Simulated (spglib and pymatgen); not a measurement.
```cif
data_Pt4Sc8
_chemical_formula_sum 'Sc8 Pt4'
_space_group_name_H-M_alt 'Pnma'
_space_group_IT_number 62
_space_group_name_Hall '-P 2ac 2n'
_cell_length_a 6.60912
_cell_length_b 4.49269
_cell_length_c 8.24700
_cell_angle_alpha 90.000
_cell_angle_beta 90.000
_cell_angle_gamma 90.000
loop_
_space_group_symop_operation_xyz
  'x, y, z'
  '-x, -y, -z'
  '-x+1/2, -y, z+1/2'
  'x+1/2, y, -z+1/2'
  'x+1/2, -y+1/2, -z+1/2'
  '-x+1/2, y+1/2, z+1/2'
  '-x, y+1/2, -z'
  'x, -y+1/2, z'
loop_
_atom_site_label
_atom_site_type_symbol
_atom_site_symmetry_multiplicity
_atom_site_Wyckoff_symbol
_atom_site_fract_x
_atom_site_fract_y
_atom_site_fract_z
_atom_site_occupancy
Sc1 Sc 4 c 0.48735 0.25000 0.17298 1
Sc2 Sc 4 c 0.14840 0.75000 0.07644 1
Pt1 Pt 4 c 0.24134 0.75000 0.40168 1
```

Q: List the strongest reflections for Ag Kα radiation (λ = 0.560885 Å).

A: Simulated powder pattern, Ag Kα, λ = 0.560885 Å (kinematic, ideal powder, no thermal factors, no anomalous dispersion; the 30 strongest lines at most, above 1 %, up to 2θ = 30°):

| 2θ (°) | I/Imax (%) | hkl |
|---|---|---|
| 7.80 | 10 | (002) |
| 8.15 | 38 | (011) |
| 9.20 | 75 | (102) |
| 9.50 | 100 | (111) |
| 9.74 | 38 | (200) |
| 12.49 | 15 | (202) |
| 12.71 | 75 | (211) |
| 13.74 | 70 | (013) |
| 14.34 | 45 | (020) |
| 15.64 | 15 | (004) |
| 16.60 | 31 | (302) |
| 16.77 | 40 | (311) |
| 16.87 | 54 | (213) |
| 17.06 | 33 | (122) |
| 17.36 | 18 | (220) |
| 18.45 | 11 | (204) |
| 21.28 | 13 | (024) |
| 21.44 | 21 | (115) |
| 22.00 | 28 | (322) |
| 22.49 | 11 | (131) |
| 23.45 | 12 | (224) |
| 23.97 | 13 | (413) |
| 24.06 | 16 | (231)+(106) |
| 24.63 | 13 | (033) |
| 25.58 | 19 | (315)+(422) |
| 25.86 | 16 | (511) |
| 26.47 | 11 | (331) |
| 26.54 | 15 | (233) |
| 29.41 | 13 | (226) |
| 29.59 | 11 | (522) |

Coordinates from mp-11550 of the Materials Project (computed, not measured). Worked out with spglib and pymatgen to 0.01 Å.
